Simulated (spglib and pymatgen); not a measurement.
A powder of LaMg2Cu9 is hexagonal.

Simulated powder pattern, Cu Kα, λ = 1.54184 Å (kinematic, ideal powder, no thermal factors, no anomalous dispersion; the 18 strongest lines at most, above 1 %, up to 2θ = 90°):

| 2θ (°) | I/Imax (%) |
|---|---|
| 11.03 | 31 |
| 20.35 | 7.7 |
| 23.21 | 12 |
| 26.36 | 20 |
| 34.71 | 19 |
| 35.64 | 20 |
| 37.42 | 14 |
| 41.39 | 7.7 |
| 41.79 | 38 |
| 42.37 | 100 |
| 44.87 | 17 |
| 45.22 | 29 |
| 47.44 | 13 |
| 58.41 | 12 |
| 67.91 | 8.2 |
| 68.64 | 22 |
| 75.48 | 20 |
| 81.52 | 9.8 |

Index the lines and give the lattice centring and cell parameters.

Centring P, a = 5.038 Å, b = 5.038 Å, c = 16.041 Å, α = 90.00°, β = 90.00°, γ = 120.00°. Lines: 11.03° (0002), 20.35° (1 0 -1 0), 23.21° (1 0 -1 2), 26.36° (1 0 -1 3), 34.71° (1 0 -1 5), 35.64° (1 1 -2 0), 37.42° (1 1 -2 2), 41.39° (2 0 -2 0), 41.79° (2 0 -2 1), 42.37° (1 1 -2 4), 44.87° (2 0 -2 3), 45.22° (0008), 47.44° (2 0 -2 4), 58.41° (2 0 -2 7), 67.91° (2 0 -2 9), 68.64° (3 0 -3 4), 75.48° (2 2 -4 0), 81.52° (1 1 -2 12). The structure behind the pattern has space group P6₃/mmc (No. 194); the lines alone need not fix it.

Coordinates from mp-510643 of the Materials Project (computed, not measured). Analysis: spglib and pymatgen, 0.01 Å.
